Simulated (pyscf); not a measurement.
Structures and frequencies: ωB97X-D3(BJ)/def2-SVP in PySCF.

**Question.** For the elementary gas-phase step ketene (H₂C=C=O) + water (H₂O) → H₂C=C(OH)–OH (singlet surface; H–O broken, C–O, H–O formed), what barrier and reaction energy does r²SCAN/def2-TZVP give, measured from the separated reactants?

**Answer.** ΔE‡ = 31.5 kcal/mol, ΔE = -11.8 kcal/mol. CCSD(T)/def2-TZVPP + ΔMP2(QZVPP) gives 37.0 kcal/mol and -10.5 kcal/mol. Zero-point energy shifts the barrier by +1.7 kcal/mol. It is an addition across a multiple bond or ene-type step, with an imaginary mode of 1569i cm⁻¹. H₂C=C(OH)–OH lies 28.0 kcal/mol over its isomer H₃C–C(=O)–OH (electronic energy, ωB97M-D3(BJ)). One saddle was located; it need not be the lowest between these sides. The CCSD(T) − MP2 part came from the unnamed code, without density fitting, on the same reference.
